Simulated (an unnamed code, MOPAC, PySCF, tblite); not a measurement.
Dissociation curve of SeH, doublet.

Computed with: GFN2-xTB, 300 K electronic temperature (tblite); FCI = full CI/aug-cc-pVDZ, cores with 3d frozen in the unnamed code; UHF/aug-cc-pVDZ (unnamed code); UMP2 = MP2 on UHF/aug-cc-pVDZ, cores with 3d frozen run with the unnamed code; UCCSD = CCSD on UHF/aug-cc-pVDZ, cores with 3d frozen (unnamed code); UCCSD(T) = CCSD(T) on UHF/aug-cc-pVDZ, cores with 3d frozen (unnamed code); CASSCF(7,5)/aug-cc-pVDZ (unnamed code); MRCISD+Q = FIC MRCISD+Q on CASSCF(7,5)/aug-cc-pVDZ, cores with 3d frozen run with the unnamed code; NEVPT2 = SC NEVPT2 on CASSCF(7,5)/aug-cc-pVDZ, cores with 3d frozen in the unnamed code; NEVPT4(SD) = FIC NEVPT4(SD) on CASSCF(7,5)/aug-cc-pVDZ, cores with 3d frozen (unnamed code); UCCSDT = CCSDT on UHF/aug-cc-pVDZ, cores with 3d frozen in the unnamed code; UCCSDT(Q) = unnamed code with CCSDT(Q) on UHF/aug-cc-pVDZ, cores with 3d frozen; UKS-PBE = unrestricted PBE/aug-cc-pVDZ run with the unnamed code; UKS-CAM-B3LYP = unnamed code with unrestricted CAM-B3LYP/aug-cc-pVDZ; PM7, unrestricted, heats of formation (MOPAC); UKS-B3LYP/6-31G* = unrestricted B3LYP/6-31G*, spherical d (PySCF 2.14.0); UMP2/3-21G = unrestricted MP2 (frozen core)/3-21G in PySCF; UHF/STO-3G = unrestricted Hartree-Fock/STO-3G (PySCF).

Minimum and curvature come from a quartic fit to the scan points round the minimum, the wavenumber from the most abundant isotopes. The energy at the longest distance isn't given for restricted levels, nor where a curve turns over.

```csv
method,R at the minimum / Å,force constant / mdyn Å⁻¹,E(5.13 Å) − E(min) / kcal/mol,harmonic wavenumber / cm⁻¹
GFN2-xTB,1.445,2.48,84.1,2060
FCI,1.482,3.41,73.0,2410
UHF,1.462,3.86,51.7,2560
UMP2,1.472,3.65,69.6,2500
UCCSD,1.479,3.47,71.8,2430
UCCSD(T),1.481,3.42,72.6,2420
"CASSCF(7,5)",1.490,3.20,63.8,2340
MRCISD+Q,1.482,3.41,72.6,2410
NEVPT2,1.485,3.34,70.6,2390
NEVPT4(SD),1.482,3.40,72.4,2410
UCCSDT,1.482,3.41,72.7,2410
UCCSDT(Q),1.482,3.41,72.8,2410
UKS-PBE,1.491,3.24,78.2,2350
UKS-CAM-B3LYP,1.475,3.53,78.0,2450
PM7,1.461,3.16,85.1,2320
UKS-B3LYP/6-31G*,1.486,3.36,77.2,2390
UMP2/3-21G,1.495,2.83,53.4,2200
UHF/STO-3G,1.447,4.80,66.3,2860
```

The unrestricted determinant behind UHF, UMP2, UCCSD, UCCSD(T), UCCSDT, UCCSDT(Q), UMP2/3-21G is spin-contaminated at 1.88 to 5.13 Å (<S²> up to 1.8, against 0.75 for a pure doublet). The unrestricted determinant behind UKS-PBE is spin-contaminated at 2.42 to 5.13 Å (<S²> up to 1.8, against 0.75 for a pure doublet). The unrestricted determinant behind UKS-CAM-B3LYP, UKS-B3LYP/6-31G* is spin-contaminated at 2.23 to 5.13 Å (<S²> up to 1.8, against 0.75 for a pure doublet). The unrestricted determinant behind UHF/STO-3G is spin-contaminated at 1.88 to 5.13 Å (<S²> up to 1.7, against 0.75 for a pure doublet).
